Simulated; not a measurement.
# Refining one setting for Hg3H4S2O11 (P1, 40 atoms in the cell)

```
CELL_PARAMETERS angstrom
      3.63119    -4.55718     0.00000
      3.63119     4.55718     0.00000
     -2.31062     0.00000    14.63201
ATOMIC_POSITIONS crystal
  Hg 0.99770 0.49959 0.99865
  Hg 0.50111 0.99647 0.50063
  Hg 0.32085 0.19080 0.15184
  Hg 0.67977 0.81320 0.84951
  Hg 0.80898 0.68233 0.34843
  Hg 0.18739 0.32130 0.65048
  H  0.90259 0.27528 0.15009
  H  0.09065 0.71704 0.85072
  H  0.71769 0.09582 0.35235
  H  0.27803 0.90258 0.64770
  H  0.13886 0.67292 0.21221
  H  0.85294 0.31830 0.78556
  H  0.32380 0.85094 0.28742
  H  0.67794 0.14864 0.71298
  S  0.62477 0.80687 0.10603
  S  0.37725 0.19011 0.89223
  S  0.19263 0.37877 0.39608
  S  0.81872 0.62514 0.60457
  O  0.05965 0.38839 0.13929
  O  0.94284 0.61163 0.86152
  O  0.62029 0.94915 0.36282
  O  0.38719 0.06202 0.63759
  O  0.63463 0.05467 0.16238
  O  0.37115 0.94957 0.83824
  O  0.94281 0.36785 0.33946
  O  0.04990 0.63397 0.65995
  O  0.61939 0.62816 0.16922
  O  0.38537 0.37253 0.82988
  O  0.37047 0.38269 0.32992
  O  0.63308 0.61934 0.67059
  O  0.85115 0.84777 0.06101
  O  0.15412 0.15052 0.93856
  O  0.15014 0.15088 0.44021
  O  0.84794 0.84601 0.56074
  O  0.41306 0.75204 0.03379
  O  0.58537 0.25107 0.96703
  O  0.24623 0.58525 0.46668
  O  0.74947 0.40997 0.53244
  O  0.16039 0.83759 0.25033
  O  0.83370 0.16284 0.75086
```

Method: PBEsol, default PAW files made with PBE (plane waves).

The starting cell comes from a database of computed structures (which also holds hypothetical and non-ambient phases and stackings), without a prior relaxation at this level. Its atoms were displaced at random from the sites of space group no. 15. Spin-orbit coupling is off. In the base run, with a pressure of about -5 GPa the cell is away from its equilibrium volume at this level. In the base run, forces exceed 1 eV/Å. The program's pressure includes its estimate of the finite-basis (Pulay) stress.

Held fixed: kpoints.mp_grid.grid = 3 3 2; hamiltonian.xc = pbesol; hamiltonian.pseudopotentials = {kind: paw} (the program's default PAW files); scf.occupations.method = gaussian; scf.occupations.width = 0.05 eV.

ΔF is the free energy per atom less that of the last row (840 eV).

The first pressure column holds the program's estimate of the finite-basis (Pulay) stress, which hides part of the cutoff error; the other is without it.

```csv
basis.ecutwfc,ΔF (meV/atom),pressure (GPa),largest force (eV/Å),gap on the mesh (eV),pressure at a fixed set of plane waves (GPa),plane waves,iterations,rough core time (s)
170 eV,11579.3,-8.14,4.413,0.779,-463.64,2447,12,30
210 eV,3989.2,-6.42,4.015,1.247,-207.86,3333,11,40
250 eV,1279.4,-2.46,4.175,1.443,-85.70,4367,10,60
295 eV,327.0,-4.40,4.250,1.518,-30.73,5581,10,80
335 eV,…,-5.00,4.258,1.535,-13.84,6747,10,100
380 eV,21.0,-5.00,4.251,1.543,-7.42,8165,10,100
420 eV,…,-4.98,4.249,1.545,-5.63,9475,10,100
485 eV,1.29,-4.97,4.249,1.546,-5.02,11797,10,100
545 eV,0.90,-4.98,4.249,1.546,-5.00,13999,10,100
630 eV,0.43,-4.98,4.249,1.546,-5.00,17353,10,200
735 eV,0.20,-4.98,4.249,1.546,-4.99,21865,10,200
840 eV,0.00,-4.99,4.249,1.546,-5.00,26757,10,300
```

Problem. Complete the blanks.

Solution. 
- 335 eV, ΔF (meV/atom): 93.4
- 420 eV, ΔF (meV/atom): 5.3

Keys are those of the program.
